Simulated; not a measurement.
A set of cells, compared by their step of the vacuum level across the slab (top less bottom).

Cell A: a slab of composition MoWSe4, 6 atoms, hexagonal cell of 3.30 Å (9.4 Å²), symmetry P3m1, 9.7 Å thick under 16 Å of vacuum, in-plane vectors held at the given values, so it may be strained; planes from bottom to top: Se | Mo | Se × 2 | W | Se; a model cell; spin state with PBE: run without spin, k-point mesh 10×10×1.
```xyz
6
Lattice="3.3000 0.0000 0.0000 -1.6500 2.8579 0.0000 0.0000 0.0000 25.8500" Properties=species:S:1:pos:R:3 pbc="T T T"
Mo     0.0000     0.0000     9.7389
Se     1.6500     0.9526    11.4058
Se     1.6500     0.9526     8.0714
W      0.0000     1.9053    16.1002
Se     0.0000     0.0000    17.7796
Se     0.0000     0.0000    14.4242
```

Cell B: a slab of composition MoWSe4, 6 atoms, hexagonal cell of 3.30 Å (9.4 Å²), symmetry P3m1, 10.3 Å thick under 16 Å of vacuum, in-plane vectors held at the given values, so it may be strained; planes from bottom to top: Se | Mo | Se × 2 | W | Se; a model cell; spin state with PBE: run without spin, k-point mesh 10×10×1.
```
CELL_PARAMETERS angstrom
      3.30000     0.00000     0.00000
     -1.65000     2.85788     0.00000
      0.00000     0.00000    26.45000
ATOMIC_POSITIONS crystal
  Mo 0.00000 0.00000 0.36751
  Se 0.66667 0.33333 0.43055
  Se 0.66667 0.33333 0.30444
  W  0.00000 0.00000 0.63211
  Se 0.66667 0.33333 0.69558
  Se 0.66667 0.33333 0.56867
```

Cell C: a slab of composition MoWSe4, 6 atoms, hexagonal cell of 3.30 Å (9.4 Å²), symmetry P3m1, 9.7 Å thick under 16 Å of vacuum, in-plane vectors held at the given values, so it may be strained; planes from bottom to top: Se | Mo | Se × 2 | W | Se; a model cell; spin state with PBE: run without spin, k-point mesh 10×10×1.
```xyz
6
Lattice="3.3000 0.0000 0.0000 -1.6500 2.8579 0.0000 0.0000 0.0000 25.8500" Properties=species:S:1:pos:R:3 pbc="T T T"
Mo     0.0000     0.0000     9.7430
Se     1.6500     0.9526    11.4080
Se     1.6500     0.9526     8.0742
W      1.6500     0.9526    16.0980
Se     0.0000     1.9053    17.7764
Se     0.0000     1.9053    14.4204
```

Plane-wave PAW calculations with the program, its default PAW set, cutoff 420 eV, 500 eV for r2SCAN. The structures are at rest with PBE+D3(BJ), within the held lattices; other levels are single points on them. HSE06 runs on coarser k-point meshes. Neutral cells; Fermi-Dirac smearing of at most 0.05 eV in the solids, energies taken to zero width. The lattices are those relaxed with PBE+D3(BJ) or held as stated, so at other levels the solids can be strained, which adds to the spread. The structures are the rest points that the relaxations reached, not proven lowest. The runs are scalar-relativistic, without spin-orbit coupling. The d electrons get no Hubbard U. Values are for these cell sizes. A dispersion term ran beside these levels; it doesn't touch the electrons. The step measures the slab's dipole per area along the normal.

Task: Give the step of the vacuum level across the slab (top less bottom) (eV) at the level r2SCAN, cell by cell.

Result: 
| cell | r2SCAN |
|---|---|
| A | 0.03 |
| B | -0.02 |
| C | -0.12 |

With r2SCAN the value is lowest for C and highest for A.

Task: And at the other levels?

Result: 
| cell | PBE | HSE06 |
|---|---|---|
| A | 0.02 | 0.04 |
| B | -0.03 | -0.02 |
| C | -0.13 | -0.12 |

With PBE the value is lowest for C and highest for A. With HSE06 the value is lowest for C and highest for A.
